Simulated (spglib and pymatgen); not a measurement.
```
CELL_PARAMETERS angstrom
      6.47134     0.00000     0.00000
      0.00000     3.57648     0.00000
      0.00000     0.00000    18.02381
ATOMIC_POSITIONS crystal
  Ta 0.40578 0.25000 0.22484
  Ta 0.59422 0.75000 0.77516
  Ta 0.09422 0.75000 0.72484
  Ta 0.90578 0.25000 0.27516
  Ni 0.78871 0.25000 0.68556
  Ni 0.21129 0.75000 0.31444
  Ni 0.71129 0.75000 0.18556
  Ni 0.28871 0.25000 0.81444
  Ni 0.39787 0.25000 0.68680
  Ni 0.60213 0.75000 0.31320
  Ni 0.10213 0.75000 0.18680
  Ni 0.89787 0.25000 0.81320
  Te 0.09434 0.25000 0.59783
  Te 0.90566 0.75000 0.40217
  Te 0.40566 0.75000 0.09783
  Te 0.59434 0.25000 0.90217
  Te 0.09160 0.75000 0.88835
  Te 0.90840 0.25000 0.11165
  Te 0.40840 0.25000 0.38835
  Te 0.59160 0.75000 0.61165
```

Problem. Give it as an XYZ file.

Solution. 
```xyz
20
Lattice="6.4713 0.0000 0.0000 0.0000 3.5765 0.0000 0.0000 0.0000 18.0238" Properties=species:S:1:pos:R:3 pbc="T T T"
Ta     2.6259     0.8941     4.0525
Ta     3.8454     2.6824    13.9713
Ta     0.6097     2.6824    13.0644
Ta     5.8616     0.8941     4.9594
Ni     5.1040     0.8941    12.3564
Ni     1.3673     2.6824     5.6674
Ni     4.6030     2.6824     3.3445
Ni     1.8683     0.8941    14.6793
Ni     2.5748     0.8941    12.3788
Ni     3.8966     2.6824     5.6451
Ni     0.6609     2.6824     3.3668
Ni     5.8104     0.8941    14.6570
Te     0.6105     0.8941    10.7752
Te     5.8608     2.6824     7.2486
Te     2.6252     2.6824     1.7633
Te     3.8462     0.8941    16.2605
Te     0.5928     2.6824    16.0115
Te     5.8786     0.8941     2.0124
Te     2.6429     0.8941     6.9995
Te     3.8284     2.6824    11.0243
```

The structure is the DFT-relaxed one (GGA, GGA+U or r2SCAN) of Materials Project entry mp-28667. By spglib and pymatgen, symprec 0.01 Å.
